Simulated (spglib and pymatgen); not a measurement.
```cif
data_Gd4Ge4Mg2
_chemical_formula_sum 'Gd4 Mg2 Ge4'
_space_group_name_H-M_alt 'P4/mbm'
_space_group_IT_number 127
_space_group_name_Hall '-P 4 2ab'
_cell_length_a 7.31109
_cell_length_b 7.31109
_cell_length_c 4.28506
_cell_angle_alpha 90.000
_cell_angle_beta 90.000
_cell_angle_gamma 90.000
loop_
_atom_site_label
_atom_site_type_symbol
_atom_site_symmetry_multiplicity
_atom_site_Wyckoff_symbol
_atom_site_fract_x
_atom_site_fract_y
_atom_site_fract_z
_atom_site_occupancy
Gd1 Gd 4 g 0.17800 0.32200 0.00000 1
Mg1 Mg 2 b 0.50000 0.50000 0.50000 1
Ge1 Ge 4 h 0.37806 0.12194 0.50000 1
```

How many optical modes are there at Γ, of which symmetry, and which show in IR and Raman spectra?

Point group 4/mmm, 10 atoms in the primitive cell, 30 modes. Γ = 2A1g + 2A2g + 2B1g + 2B2g + 2Eg + A1u + 3A2u + 2B1u + 6Eu. Acoustic: A2u + Eu. IR active: 2A2u + 5Eu. Raman active: 2A1g + 2B1g + 2B2g + 2Eg. Silent: 2A2g + A1u + 2B1u. (Labels as in phonopy's character tables, standard setting.)

Structure: Materials Project mp-19945, relaxed with DFT. Worked out with spglib and pymatgen to 0.01 Å.
